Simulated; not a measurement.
A run for the program: R-B97M-V/def2-TZVPP on C4H8 (SMILES C=C(C)C).

Input for the program:
```yaml
crystal:
  periodic: [false, false, false]
  atoms:
    - {symbol: C, position_ang: [0.93477213, -1.13601145, -0.48096470]}
    - {symbol: C, position_ang: [0.13145614, -0.15976484, -0.06762074]}
    - {symbol: C, position_ang: [-1.36356815, -0.25393766, -0.17457886]}
    - {symbol: C, position_ang: [0.65951111, 1.10955163, 0.53686122]}
    - {symbol: H, position_ang: [0.54201863, -2.04718121, -0.91524291]}
    - {symbol: H, position_ang: [2.01180566, -1.05638914, -0.39885562]}
    - {symbol: H, position_ang: [-1.67912936, -1.19776811, -0.61812985]}
    - {symbol: H, position_ang: [-1.82964730, -0.16300110, 0.81140582]}
    - {symbol: H, position_ang: [-1.76109909, 0.56366545, -0.78383395]}
    - {symbol: H, position_ang: [0.27074096, 1.24745589, 1.55053541]}
    - {symbol: H, position_ang: [1.74808825, 1.11386628, 0.58283732]}
    - {symbol: H, position_ang: [0.33505105, 1.97951426, -0.04241313]}
basis:
  gaussian:
    orbitals: def2-TZVPP
hamiltonian:
  xc: {name: B97M-V}
scf: {lower_state_search: off}
```

The log:

```
WARN dft: RAYON_NUM_THREADS=2 ignored (pool sized by the plan → 2); use --threads N
Functional definition: B97M-V
these checks for a lower state are left out or cut short: stability, starts, cluster_reference, orbital_swaps, neighbouring_geometries, increment
integrals: 0.14 GiB planned
1192 factors; their error is unknown
mean field: 1.24 GiB planned
mean field evaluation 1: about -4268.5132 eV, gradient 6.8e1 eV
mean field evaluation 2: about -4258.3427 eV, gradient 8.9e1 eV
mean field evaluation 4: about -4279.8755 eV, gradient 8.6e0 eV
mean field evaluation 8: about -4280.0261 eV, gradient 7.3e-1 eV
mean field evaluation 16: about -4280.0268 eV, gradient 1.2e-5 eV
mean field -4280.02684452 eV, -157.2880854298 hartree, gradient 6.8e-6 eV, S^2 0.000000; 0 other end points of the search recorded, 0 dependent functions left out
reference -4280.02690363 eV, -157.2880876020 hartree; 16, 16 occupied and 220, 220 virtual orbitals, 1192 factors
Total energy: -4280.02690363 eV, -157.2880876020 hartree
Checks for a lower state left out: stability, starts, cluster_reference, orbital_swaps, neighbouring_geometries, increment
```

Self-consistency was reached.

Cost: very roughly 6 core-seconds.
